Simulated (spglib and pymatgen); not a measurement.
**ZrVSi structure problem**

Here is the system:

```
ZrVSi
1.0
    3.68186     0.00000     0.00000
    0.00000     3.68186     0.00000
    0.00000     0.00000     7.22646
Zr V Si
2 2 2
Direct
  0.50000   0.00000   0.64108
  0.00000   0.50000   0.35892
  0.50000   0.50000   0.00000
  0.00000   0.00000   0.00000
  0.50000   0.00000   0.24416
  0.00000   0.50000   0.75584
```

**Question.** Determine the space group and list the independent atoms.

**Answer.** Tetragonal, point group 4/mmm, Pearson symbol tP6; the primitive cell holds 6 atoms. Sites, in one of the equivalent choices of origin:

Space group P4/nmm, origin choice 1 (No. 129); a = b = 3.682 Å, c = 7.226 Å, α = β = γ = 90.00°

| atom | site | symmetry | x | y | z |
|---|---|---|---|---|---|
| Zr | 2c | 4mm | 0.0000 | 0.5000 | 0.3589 |
| V | 2a | -4m2 | 0.0000 | 0.0000 | 0.0000 |
| Si | 2c | 4mm | 0.5000 | 0.0000 | 0.2442 |

Coordinates from mp-5541 of the Materials Project (computed, not measured). Worked out with spglib and pymatgen to 0.01 Å.
